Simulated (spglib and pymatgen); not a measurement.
Film: KLiBeF4, P6₃ (No. 173), a = b = 5.0148 Å, c = 8.5705 Å, α = β = 90.00°, γ = 120.00°.

Substrate: Pt, Fm-3m (No. 225), a = b = c = 3.9432 Å, α = β = γ = 90.00°; face (111).

Q: How well do low-index faces of KLiBeF4 match Pt (111)? Give a small common cell within about 3 % in length and 1 % in angle.

A: Several could match; the one computed here: lattice matching after Zur and McGill, cells up to 250 Å², about 3 % in length and 1 % in angle, strain as put on the film; geometry alone, chemistry at the interface ignored.

```
film face  film meshes  substrate meshes  area (Å²)  side 1 (Å)  side 2 (Å)  angle (°)  strain 1 (%)  strain 2 (%)
---------  -----------  ----------------  ---------  ----------  ----------  ---------  ------------  ------------
(001)                4                13       87.5       10.05       10.05       60.0          +0.2          +0.2
(100)                4                26      175.0       10.05       17.41       90.0          +1.2          +0.6
(110)             none                 –          –           –           –          –             –             –
(101)                2                14       94.3        9.66       10.05       76.1          -2.7          +0.2
```

Pt: Coordinates from mp-126 of the Materials Project (computed, not measured).

Structure: Materials Project mp-6253, relaxed with DFT. (spglib and pymatgen; tolerance 0.01 Å.)
